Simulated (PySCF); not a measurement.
Gas-phase reaction: 2 HBNH + 2 H → B2H6 + 2 N

Computed with PySCF and rigid-rotor harmonic-oscillator thermochemistry at 1 bar. † marks an energy on the PBE0/def2-TZVP geometry and frequencies; other levels use their own. 6-31G* has spherical d functions here. Open shells (unrestricted): H (multiplicity 2), N (multiplicity 4); the rest are closed-shell singlets. B3LYP is the form with VWN-RPA correlation. HBNH: computed as isolated molecules; such fragments, hydroxides, amides, oligomers or adducts are transient or little studied in the gas.

BLYP/def2-TZVP† gives ΔH°(298 K) = 534 kJ.

### Question
What do HF/6-31G*, B3LYP/6-31G*, PBE/def2-TZVP† give?

### Answer
HF/6-31G*: 17 kJ; B3LYP/6-31G*: 411 kJ; PBE/def2-TZVP†: 530 kJ. For scale, ΔH°(298 K) is 534 kJ at this level, 461 kJ at ωB97M-V/def2-TZVP†, and runs from 17 to 1103 kJ over the 20 levels computed.
